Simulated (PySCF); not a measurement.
Gas-phase reaction: 2 C₂H₂ (acetylene) + 4 H ⇌ C₄H₈ (isobutene)

Computed with PySCF (xtb for GFN2) and rigid-rotor harmonic-oscillator thermochemistry at 1 bar. The comparison is the NASA 1993 polynomial table, which mixes measured and estimated data. † marks an energy on the PBE0/def2-TZVP geometry and frequencies; other levels use their own. MP2 and CCSD(T) freeze the core. 6-31G* has spherical d functions here. Open shells (unrestricted): H (multiplicity 2); the rest are closed-shell singlets. GFN2 has no spin-polarisation term. B3LYP is the form with VWN-RPA correlation. MP2 isn't extrapolated to the basis-set limit. CCSD(T) isn't extrapolated to the basis-set limit.

Levels: a) B3LYP/6-31G*; b) CCSD(T)/def2-SVP†; c) GFN2-xTB; d) B3LYP/def2-TZVP†; e) MP2/def2-SVP†.

Task: Order the levels by the distance of their ΔH°(298 K) from the table for this reaction, closest first.

Result: d (+6 kJ), b (+21 kJ), a (-50 kJ), e (+67 kJ), c (-187 kJ)

The table gives -1345 kJ. The order holds for this reaction alone, and for the 1993 entries, some of which have been revised since.
